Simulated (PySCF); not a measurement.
Gas-phase reaction: C2F4 + H2 → CH2FCF3

Energies from PySCF (xtb for GFN2), thermal terms from the rigid-rotor harmonic-oscillator model, ideal gas at 1 bar. † marks an energy on the PBE0/def2-TZVP geometry and frequencies; other levels use their own. CCSD(T) freezes the core. All species are closed-shell singlets. B3LYP is the form with VWN-RPA correlation. CCSD(T) isn't extrapolated to the basis-set limit; its ΔH°(298 K) is -244.5 kJ in def2-SVP and -238.2 kJ in def2-TZVPP. The harmonic model lacks anharmonicity and excited electronic states, which grow with temperature; levels with a mode under 35 cm⁻¹ are left out. Internal rotation in CH2FCF3 is treated as a harmonic vibration of one conformer, which makes the entropy rough.

ΔH° and ΔS° at 298 K: B3LYP/def2-TZVP† -213 kJ, -113 J/K; BLYP/def2-TZVP† -188 kJ, -113 J/K; CCSD(T)/def2-SVP† -244 kJ, -113 J/K; CCSD(T)/def2-TZVPP† -238 kJ, -113 J/K; GFN2-xTB -204 kJ, -112 J/K.

**Question.** With the heat capacities included, give log10 K (1 bar) at 600, 800, 1400, 1600, 2500 K from B3LYP/def2-TZVP†, BLYP/def2-TZVP†, CCSD(T)/def2-SVP†, CCSD(T)/def2-TZVPP†, GFN2-xTB.

**Answer.** 
```csv
T (K),B3LYP/def2-TZVP†,BLYP/def2-TZVP†,CCSD(T)/def2-SVP†,CCSD(T)/def2-TZVPP†,GFN2-xTB
600,12.5,10.3,15.2,14.6,11.7
800,7.7,6.1,9.7,9.3,7.2
1400,1.6,0.6,2.7,2.5,1.3
1600,0.6,-0.3,1.6,1.4,0.3
2500,-1.9,-2.5,-1.3,-1.4,-2.0
```
